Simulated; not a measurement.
# Habitual settings against a tight run: Mg3Zr (P1, 8 atoms in the cell)

Self-consistent single point.

```
Mg3Zr
1.0
    6.31690     0.00000     0.00000
   -3.15845     5.47060     0.00000
    0.00000     0.00000     5.01103
Mg Zr
6 2
Direct
  0.17361   0.84618   0.74028
  0.83436   0.17426   0.26963
  0.33053   0.16762   0.24595
  0.66556   0.83456   0.73010
  0.14844   0.32215   0.76075
  0.84199   0.66271   0.23903
  0.67054   0.32905   0.74852
  0.33498   0.66347   0.26574
```

Method of the run: PBEsol, harder PAW files (source: dft) made with PBE (plane waves).

Base settings: basis.ecutwfc = 620 eV; kpoints.mp_grid.grid = 4 4 5; hamiltonian.xc = pbesol; hamiltonian.pseudopotentials = {kind: paw, source: dft}; scf.occupations.method = fermi_dirac; scf.occupations.width = 0.1 eV.

Tight run (finer mesh or higher cutoff; not a proven limit): basis.ecutwfc: 620 eV → 870 eV; kpoints.mp_grid.grid: 4 4 5 → 6 6 7; scf.convergence.dr2_threshold: default (1e-07 eV) → 1e-09 eV. It gave Fermi level (on the code's own zero) 7.92 eV; pressure -0.34 GPa; largest force (vector length) 0.704 eV/Å.

Quick runs, as changes from the base:
- A: the base itself
- B: basis.ecutwfc: 620 eV → 435 eV; kpoints.mp_grid.grid: 4 4 5 → 4 4 4; scf.occupations.width: 0.1 eV → 0.2 eV
- C: basis.ecutwfc: 620 eV → 310 eV; kpoints.mp_grid.grid: 4 4 5 → 2 2 2
- D: basis.ecutwfc: 620 eV → 495 eV; kpoints.mp_grid.grid: 4 4 5 → 6 6 6; hamiltonian.xc: pbesol → lda; kpoints.mp_grid.shift: default → 0.5 0.5 0.5 [LDA (PW92)]
- E: kpoints.mp_grid.grid: 4 4 5 → 4 4 4; hamiltonian.xc: pbesol → lda; scf.occupations.method: fermi_dirac → gaussian; scf.occupations.width: 0.1 eV → 0.5 eV [LDA (PW92)]
- F: basis.ecutwfc: 620 eV → 370 eV; kpoints.mp_grid.grid: 4 4 5 → 3 3 3; hamiltonian.xc: pbesol → lda; scf.occupations.width: 0.1 eV → 0.136 eV [LDA (PW92)]

Energies are extrapolated to zero smearing width, which holds to low order in the width alone.

Dashes: time of B, C, F, under 30 s; energy of D, E, F, another energy zero.

† marks runs with another functional, U, potentials or spin treatment: their distance from the tight run is not a convergence error alone.

The count of work is k-points × plane waves × bands × iterations; it is no time. Core times come from one kind of shared machine and are given to one figure; runs under 30 s give none.

Pressures in the table are the program's without its Pulay estimate, at a fixed set of plane waves; the tight run's value above holds the estimate.

The starting cell comes from a database of computed structures (which also holds hypothetical and non-ambient phases and stackings), without a prior relaxation at this level. Its atoms were displaced at random from the sites of space group no. 194.

```csv
run,energy less tight (meV/atom),pressure less tight (GPa),largest miss in a force vector (eV/Å),count of work / tight,core time / tight (rough)
A,3.9,0.03,0.004,0.16,0.2
B,96.6,-5.69,0.024,0.086,–
C,3322.6,-139.12,0.204,0.011,–
D†,–,-3.30,0.061,0.27,0.3
E†,–,-1.75,0.063,0.13,0.1
F†,–,-33.97,0.070,0.022,–
```

Among the runs at the tight run's level, the energy misses run from 3.9 to 3322.6 meV/atom.

Keys are those of the program.
